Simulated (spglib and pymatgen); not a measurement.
# Ba5Al5Sn: one structure

```cif
data_Al5Ba5Sn
_chemical_formula_sum 'Ba5 Al5 Sn1'
_space_group_name_H-M_alt 'P-6m2'
_space_group_IT_number 187
_space_group_name_Hall 'P -6 2'
_cell_length_a 6.07784
_cell_length_b 6.07784
_cell_length_c 11.27941
_cell_angle_alpha 90.000
_cell_angle_beta 90.000
_cell_angle_gamma 120.000
loop_
_atom_site_label
_atom_site_type_symbol
_atom_site_symmetry_multiplicity
_atom_site_Wyckoff_symbol
_atom_site_fract_x
_atom_site_fract_y
_atom_site_fract_z
_atom_site_occupancy
Ba1 Ba 2 i 0.66667 0.33333 0.20032 1
Ba2 Ba 2 g 0.00000 0.00000 0.32769 1
Ba3 Ba 1 c 0.33333 0.66667 0.00000 1
Al1 Al 3 k 0.51104 0.02209 0.50000 1
Al2 Al 2 h 0.33333 0.66667 0.32595 1
Sn1 Sn 1 a 0.00000 0.00000 0.00000 1
```

### Question
Compute the powder pattern for Co Kα radiation (λ = 1.79026 Å).

### Answer
Simulated powder pattern, Co Kα, λ = 1.79026 Å (kinematic, ideal powder, no thermal factors, no anomalous dispersion; the 30 strongest lines at most, above 1 %, up to 2θ = 90°):

```json
[
 {"2θ (°)": "9.10", "d (Å)": "11.279", "I/Imax (%)": "8.5", "hkl": "(0001)"},
 {"2θ (°)": "19.58", "d (Å)": "5.264", "I/Imax (%)": "13", "hkl": "(1 0 -1 0)"},
 {"2θ (°)": "21.63", "d (Å)": "4.770", "I/Imax (%)": "5.3", "hkl": "(1 0 -1 1)"},
 {"2θ (°)": "26.90", "d (Å)": "3.848", "I/Imax (%)": "39", "hkl": "(1 0 -1 2)"},
 {"2θ (°)": "27.55", "d (Å)": "3.760", "I/Imax (%)": "6.6", "hkl": "(0003)"},
 {"2θ (°)": "34.02", "d (Å)": "3.059", "I/Imax (%)": "95", "hkl": "(1 0 -1 3)"},
 {"2θ (°)": "34.26", "d (Å)": "3.039", "I/Imax (%)": "100", "hkl": "(1 1 -2 0)"},
 {"2θ (°)": "35.52", "d (Å)": "2.934", "I/Imax (%)": "12", "hkl": "(1 1 -2 1)"},
 {"2θ (°)": "39.10", "d (Å)": "2.675", "I/Imax (%)": "6.1", "hkl": "(1 1 -2 2)"},
 {"2θ (°)": "39.77", "d (Å)": "2.632", "I/Imax (%)": "6.3", "hkl": "(2 0 -2 0)"},
 {"2θ (°)": "40.88", "d (Å)": "2.563", "I/Imax (%)": "6.2", "hkl": "(2 0 -2 1)"},
 {"2θ (°)": "44.09", "d (Å)": "2.385", "I/Imax (%)": "13", "hkl": "(2 0 -2 2)"},
 {"2θ (°)": "44.51", "d (Å)": "2.363", "I/Imax (%)": "22", "hkl": "(1 1 -2 3)"},
 {"2θ (°)": "49.06", "d (Å)": "2.156", "I/Imax (%)": "25", "hkl": "(2 0 -2 3)"},
 {"2θ (°)": "51.15", "d (Å)": "2.073", "I/Imax (%)": "6.1", "hkl": "(1 0 -1 5)"},
 {"2θ (°)": "56.87", "d (Å)": "1.880", "I/Imax (%)": "6.3", "hkl": "(0006)"},
 {"2θ (°)": "56.99", "d (Å)": "1.876", "I/Imax (%)": "12", "hkl": "(2 1 -3 2)"},
 {"2θ (°)": "59.23", "d (Å)": "1.811", "I/Imax (%)": "7.2", "hkl": "(1 1 -2 5)"},
 {"2θ (°)": "61.20", "d (Å)": "1.758", "I/Imax (%)": "34", "hkl": "(2 1 -3 3)"},
 {"2θ (°)": "61.35", "d (Å)": "1.755", "I/Imax (%)": "19", "hkl": "(3 0 -3 0)"},
 {"2θ (°)": "63.02", "d (Å)": "1.713", "I/Imax (%)": "6.4", "hkl": "(2 0 -2 5)"},
 {"2θ (°)": "68.10", "d (Å)": "1.599", "I/Imax (%)": "16", "hkl": "(1 1 -2 6)"},
 {"2θ (°)": "68.53", "d (Å)": "1.590", "I/Imax (%)": "6.2", "hkl": "(3 0 -3 3)"},
 {"2θ (°)": "71.04", "d (Å)": "1.541", "I/Imax (%)": "4.0", "hkl": "(1 0 -1 7)"},
 {"2θ (°)": "71.63", "d (Å)": "1.530", "I/Imax (%)": "4.3", "hkl": "(2 0 -2 6)"},
 {"2θ (°)": "72.19", "d (Å)": "1.519", "I/Imax (%)": "15", "hkl": "(2 2 -4 0)"},
 {"2θ (°)": "73.73", "d (Å)": "1.492", "I/Imax (%)": "4.7", "hkl": "(2 1 -3 5)"},
 {"2θ (°)": "78.60", "d (Å)": "1.413", "I/Imax (%)": "4.2", "hkl": "(3 1 -4 2)"},
 {"2θ (°)": "82.26", "d (Å)": "1.361", "I/Imax (%)": "16", "hkl": "(3 1 -4 3)"},
 {"2θ (°)": "88.51", "d (Å)": "1.283", "I/Imax (%)": "8.6", "hkl": "(3 0 -3 6)"}
]
```

The structure is the DFT-relaxed one (GGA, GGA+U or r2SCAN) of Materials Project entry mp-570677. Worked out with spglib and pymatgen to 0.01 Å.
